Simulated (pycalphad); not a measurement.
All values are pycalphad results on the COST 507 light-alloy database (1999) (1 atm), not direct measurements. These are 1990s assessments: newer ones move some temperatures and phases. Phase fractions are per mole of atoms.

Give the equilibrium state of Sn-43Al (at.%) at 720 K.


```
T = 720.00 K, P = 101325 Pa, N = 1 mol of atoms
G = -37820 J/mol, H = 18593 J/mol, S = 78.35 J/(mol K)  (SER reference)
chemical potentials (J/mol): Sn -46809, Al -25905
phase             fraction      x(Sn)      x(Al)
LIQUID              0.6894     0.8265     0.1735
FCC_A1              0.3106   0.000831     0.9992
```

Give the equilibrium state of Sn-43Al (at.%) at 480 K.


```
T = 480.00 K, P = 101325 Pa, N = 1 mol of atoms
G = -21111 J/mol, H = 5076 J/mol, S = 54.55 J/(mol K)  (SER reference)
chemical potentials (J/mol): Sn -25903, Al -14759
phase             fraction      x(Sn)      x(Al)
BCT_A5              0.5744     0.9924     0.0076
FCC_A1              0.4256   2.23e-05     1.0000
```

FCC_A1 is fcc; BCT_A5 is bct (Sn).
